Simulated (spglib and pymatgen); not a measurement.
## Tb7PtI12: one structure

Space group R-3, hexagonal axes (No. 148); a = b = 15.6849 Å, c = 10.6673 Å, α = β = 90.00°, γ = 120.00°

```csv
atom,site,symmetry,x,y,z
Tb,18f,1,0.1589,0.0445,0.1472
Tb,3b,-3.,0.0000,0.0000,0.5000
Pt,3a,-3.,0.0000,0.0000,0.0000
I,18f,1,0.3135,0.2327,0.0059
I,18f,1,0.1316,0.1835,0.3403
```

Task: List the strongest reflections for neutron radiation (λ = 1.5401 Å).

Result: Simulated powder pattern, neutron, λ = 1.5401 Å (kinematic, ideal powder, no thermal factors, coherent scattering alone; the 30 strongest lines at most, above 1 %, up to 2θ = 90°):

| 2θ (°) | d (Å) | I/Imax (%) | hkl |
|---|---|---|---|
| 10.53 | 8.390 | 14 | (1 0 -1 1) |
| 11.27 | 7.842 | 29 | (1 1 -2 0) |
| 21.16 | 4.195 | 5.3 | (2 0 -2 2) |
| 25.04 | 3.552 | 7.1 | (1 3 -4 1)+(4 -3 -1 1) |
| 27.51 | 3.238 | 5.1 | (2 -1 -1 3)+(1 1 -2 3) |
| 28.98 | 3.077 | 100 | (4 -1 -3 2)+(3 1 -4 2) |
| 29.84 | 2.991 | 4.1 | (3 2 -5 1)+(5 -2 -3 1) |
| 33.26 | 2.691 | 6.1 | (5 -3 -2 2)+(2 3 -5 2) |
| 34.02 | 2.633 | 4.2 | (0 5 -5 1) |
| 35.94 | 2.496 | 5.0 | (2 4 -6 1)+(6 -4 -2 1) |
| 37.10 | 2.421 | 4.9 | (5 0 -5 2) |
| 38.89 | 2.313 | 4.4 | (6 -2 -4 2)+(4 2 -6 2) |
| 41.44 | 2.177 | 50 | (1 3 -4 4)+(4 -3 -1 4) |
| 41.47 | 2.175 | 48 | (5 2 -7 0) |
| 49.04 | 1.855 | 5.7 | (7 -5 -2 3)+(5 2 -7 3) |
| 51.33 | 1.778 | 10 | (0006) |
| 51.39 | 1.776 | 31 | (2 6 -8 2)+(8 -6 -2 2) |
| 53.48 | 1.711 | 3.9 | (6 3 -9 0)+(3 6 -9 0) |
| 57.33 | 1.605 | 4.3 | (7 1 -8 3)+(8 -7 -1 3) |
| 59.92 | 1.542 | 6.8 | (9 -6 -3 3)+(6 3 -9 3) |
| 60.07 | 1.539 | 25 | (8 -2 -6 4)+(6 2 -8 4) |
| 66.13 | 1.411 | 4.4 | (10 -9 -1 1)+(6 5 -11 1) |
| 68.03 | 1.377 | 35 | (5 2 -7 6)+(7 -5 -2 6) |
| 68.07 | 1.376 | 36 | (9 1 -10 2)+(11 -6 -5 2) |
| 75.56 | 1.257 | 14 | (4 -1 -3 8) |
| 75.62 | 1.256 | 30 | (6 5 -11 4)+(10 -9 -1 4) |
| 75.64 | 1.256 | 15 | (3 9 -12 0)+(9 3 -12 0) |
| 77.30 | 1.233 | 4.6 | (6 3 -9 6)+(3 6 -9 6) |
| 81.11 | 1.184 | 3.8 | (11 -6 -5 5)+(9 1 -10 5) |
| 81.13 | 1.184 | 5.0 | (3 9 -12 3)+(12 -3 -9 3) |

Structure: Materials Project mp-1205326, relaxed with DFT. By spglib and pymatgen, symprec 0.01 Å.
